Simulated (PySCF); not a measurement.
Gas-phase reaction: H2 + 2 SnO ⇌ SnH2 + SnO2

Computed with PySCF (xtb for GFN2) and rigid-rotor harmonic-oscillator thermochemistry at 1 bar. † marks an energy on the PBE0/def2-TZVP geometry and frequencies; other levels use their own. All species are closed-shell singlets. B3LYP is the form with VWN-RPA correlation. Sn: scalar-relativistic def2 core potential, no spin-orbit coupling. SnH2, SnO2: computed as isolated molecules; such fragments, hydroxides, amides, oligomers or adducts are transient or little studied in the gas. The harmonic model lacks anharmonicity and excited electronic states, which grow with temperature; levels with a mode under 35 cm⁻¹ are left out.

ΔH° and ΔS° at 298 K: B3LYP/def2-TZVP† 223 kJ, -109 J/K; GFN2-xTB 169 kJ, -100 J/K; M06-2X/def2-TZVP† 199 kJ, -109 J/K.

Problem. With the heat capacities included, give log10 K (1 bar) at 600, 1000, 1200, 1600, 1800 K from B3LYP/def2-TZVP†, GFN2-xTB, M06-2X/def2-TZVP†.

Solution. 
```tsv
T (K)	B3LYP/def2-TZVP†	GFN2-xTB	M06-2X/def2-TZVP†
600	-25.2	-19.9	-23.0
1000	-17.4	-14.0	-16.1
1200	-15.4	-12.5	-14.3
1600	-12.9	-10.6	-12.1
1800	-12.1	-9.9	-11.4
```
